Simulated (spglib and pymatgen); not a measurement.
Y$_{4}$C$_{7}$: a form to analyse

Space group P2₁/c (No. 14); a = 3.710 Å, b = 13.712 Å, c = 6.467 Å, α = 90.00°, β = 104.64°, γ = 90.00°

| atom | site | symmetry | x | y | z |
|---|---|---|---|---|---|
| Y | 4e | 1 | 0.6329 | 0.0554 | 0.2603 |
| Y | 4e | 1 | 0.0550 | 0.8370 | 0.1607 |
| C | 2a | -1 | 0.0000 | 0.0000 | 0.0000 |
| C | 4e | 1 | 0.5320 | 0.2161 | 0.0763 |
| C | 4e | 1 | 0.3799 | 0.3035 | 0.0470 |
| C | 4e | 1 | 0.2671 | 0.3953 | 0.0494 |

Compute the powder pattern for Ag Kα radiation (λ = 0.560885 Å).

Simulated powder pattern, Ag Kα, λ = 0.560885 Å (kinematic, ideal powder, no thermal factors, no anomalous dispersion; the 30 strongest lines at most, above 1 %, up to 2θ = 30°):

```json
[
 {"2θ (°)": "8.72", "d (Å)": "3.691", "I/Imax (%)": "10", "hkl": "(031)"},
 {"2θ (°)": "9.26", "d (Å)": "3.473", "I/Imax (%)": "8.5", "hkl": "(110)"},
 {"2θ (°)": "10.12", "d (Å)": "3.180", "I/Imax (%)": "21", "hkl": "(120)"},
 {"2θ (°)": "10.27", "d (Å)": "3.132", "I/Imax (%)": "28", "hkl": "(-1 2 1)"},
 {"2θ (°)": "10.29", "d (Å)": "3.129", "I/Imax (%)": "24", "hkl": "(002)"},
 {"2θ (°)": "10.55", "d (Å)": "3.050", "I/Imax (%)": "14", "hkl": "(012)"},
 {"2θ (°)": "10.70", "d (Å)": "3.006", "I/Imax (%)": "100", "hkl": "(041)"},
 {"2θ (°)": "11.31", "d (Å)": "2.846", "I/Imax (%)": "12", "hkl": "(022)"},
 {"2θ (°)": "11.40", "d (Å)": "2.823", "I/Imax (%)": "11", "hkl": "(130)"},
 {"2θ (°)": "11.54", "d (Å)": "2.789", "I/Imax (%)": "33", "hkl": "(-1 3 1)"},
 {"2θ (°)": "11.65", "d (Å)": "2.763", "I/Imax (%)": "28", "hkl": "(111)"},
 {"2θ (°)": "12.05", "d (Å)": "2.672", "I/Imax (%)": "48", "hkl": "(-1 1 2)"},
 {"2θ (°)": "12.34", "d (Å)": "2.609", "I/Imax (%)": "53", "hkl": "(121)"},
 {"2θ (°)": "12.72", "d (Å)": "2.531", "I/Imax (%)": "15", "hkl": "(-1 2 2)"},
 {"2θ (°)": "12.99", "d (Å)": "2.479", "I/Imax (%)": "11", "hkl": "(140)"},
 {"2θ (°)": "15.01", "d (Å)": "2.147", "I/Imax (%)": "16", "hkl": "(061)"},
 {"2θ (°)": "15.63", "d (Å)": "2.062", "I/Imax (%)": "9.0", "hkl": "(052)+(013)"},
 {"2θ (°)": "15.99", "d (Å)": "2.016", "I/Imax (%)": "11", "hkl": "(122)"},
 {"2θ (°)": "16.73", "d (Å)": "1.928", "I/Imax (%)": "20", "hkl": "(160)"},
 {"2θ (°)": "17.00", "d (Å)": "1.898", "I/Imax (%)": "16", "hkl": "(033)"},
 {"2θ (°)": "17.31", "d (Å)": "1.864", "I/Imax (%)": "18", "hkl": "(-1 3 3)"},
 {"2θ (°)": "17.56", "d (Å)": "1.837", "I/Imax (%)": "25", "hkl": "(-2 1 1)"},
 {"2θ (°)": "18.40", "d (Å)": "1.754", "I/Imax (%)": "12", "hkl": "(-1 4 3)"},
 {"2θ (°)": "18.86", "d (Å)": "1.712", "I/Imax (%)": "10", "hkl": "(-1 7 1)"},
 {"2θ (°)": "19.31", "d (Å)": "1.672", "I/Imax (%)": "15", "hkl": "(152)"},
 {"2θ (°)": "19.92", "d (Å)": "1.622", "I/Imax (%)": "9.5", "hkl": "(113)"},
 {"2θ (°)": "20.31", "d (Å)": "1.590", "I/Imax (%)": "9.4", "hkl": "(-1 7 2)+(240)"},
 {"2θ (°)": "20.34", "d (Å)": "1.589", "I/Imax (%)": "8.8", "hkl": "(-1 0 4)+(123)"},
 {"2θ (°)": "21.53", "d (Å)": "1.502", "I/Imax (%)": "14", "hkl": "(250)"},
 {"2θ (°)": "21.82", "d (Å)": "1.482", "I/Imax (%)": "19", "hkl": "(-2 5 2)"}
]
```

The structure is the DFT-relaxed one (GGA, GGA+U or r2SCAN) of Materials Project entry mp-9530. Analysis: spglib and pymatgen, 0.01 Å.
